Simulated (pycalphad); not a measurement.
All values are pycalphad results on the COST 507 light-alloy database (1999) (1 atm), not direct measurements. The data set is of 1999 and partly superseded. Kinetics are ignored, which matters at the lower temperatures.

Molar enthalpy of Mg-15.48Li (wt.%) in equilibrium (SER reference):

```json
[
 {"T (K)": "1150", "H (kJ/mol)": "28.09", "phases": "LIQUID"},
 {"T (K)": "1110", "H (kJ/mol)": "26.81", "phases": "LIQUID"},
 {"T (K)": "1070", "H (kJ/mol)": "25.52", "phases": "LIQUID"},
 {"T (K)": "1030", "H (kJ/mol)": "24.23", "phases": "LIQUID"},
 {"T (K)": "990", "H (kJ/mol)": "22.95", "phases": "LIQUID"},
 {"T (K)": "950", "H (kJ/mol)": "21.66", "phases": "LIQUID"},
 {"T (K)": "910", "H (kJ/mol)": "20.38", "phases": "LIQUID"},
 {"T (K)": "890", "H (kJ/mol)": "19.74", "phases": "LIQUID"},
 {"T (K)": "870", "H (kJ/mol)": "19.11", "phases": "LIQUID"},
 {"T (K)": "830", "H (kJ/mol)": "12.38", "phases": "BCC_A2"},
 {"T (K)": "810", "H (kJ/mol)": "11.77", "phases": "BCC_A2"},
 {"T (K)": "790", "H (kJ/mol)": "11.18", "phases": "BCC_A2"},
 {"T (K)": "750", "H (kJ/mol)": "9.99", "phases": "BCC_A2"},
 {"T (K)": "710", "H (kJ/mol)": "8.81", "phases": "BCC_A2"},
 {"T (K)": "670", "H (kJ/mol)": "7.64", "phases": "BCC_A2"},
 {"T (K)": "630", "H (kJ/mol)": "6.48", "phases": "BCC_A2"},
 {"T (K)": "590", "H (kJ/mol)": "5.33", "phases": "BCC_A2"},
 {"T (K)": "550", "H (kJ/mol)": "4.19", "phases": "BCC_A2"},
 {"T (K)": "510", "H (kJ/mol)": "3.05", "phases": "BCC_A2"},
 {"T (K)": "470", "H (kJ/mol)": "1.92", "phases": "BCC_A2"},
 {"T (K)": "430", "H (kJ/mol)": "0.81", "phases": "BCC_A2"},
 {"T (K)": "390", "H (kJ/mol)": "-0.27", "phases": "BCC_A2"},
 {"T (K)": "350", "H (kJ/mol)": "-1.31", "phases": "BCC_A2"}
]
```

Cooling from 870 K to 830 K, across the freezing range, releases 6.7 kJ/mol, or 384 J/g. The slope is 31 J/(mol K) in the liquid and 30 J/(mol K) just below the solidus, where it includes any heat of precipitation. Liquidus 853 K, solidus 835 K. Changes were sought between steps of 20 K, so a narrower field can be missed.

BCC_A2 is bcc.
